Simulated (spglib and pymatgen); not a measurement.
# Sr2RuO4 in I4/mmm

Space group I4/mmm (No. 139); a = 3.9011 Å, b = 3.9011 Å, c = 12.6808 Å, α = 90.00°, β = 90.00°, γ = 90.00°

| atom | site | symmetry | x | y | z |
|---|---|---|---|---|---|
| Sr | 4e | 4mm | 0.0000 | 0.0000 | 0.3544 |
| Ru | 2a | 4/mmm | 0.0000 | 0.0000 | 0.0000 |
| O | 4e | 4mm | 0.0000 | 0.0000 | 0.1616 |
| O | 4c | mmm. | 0.0000 | 0.5000 | 0.0000 |

**Question.** Decompose the zone-centre vibrations into irreducible representations and say which are IR or Raman active.

**Answer.** Point group 4/mmm, 7 atoms in the primitive cell, 21 modes. Γ = 2A1g + 2Eg + 4A2u + B2u + 5Eu. Acoustic: A2u + Eu. IR active: 3A2u + 4Eu. Raman active: 2A1g + 2Eg. Silent: B2u. (Labels as in phonopy's character tables, standard setting.)

Coordinates from mp-4596 of the Materials Project (computed, not measured). By spglib and pymatgen, symprec 0.01 Å.
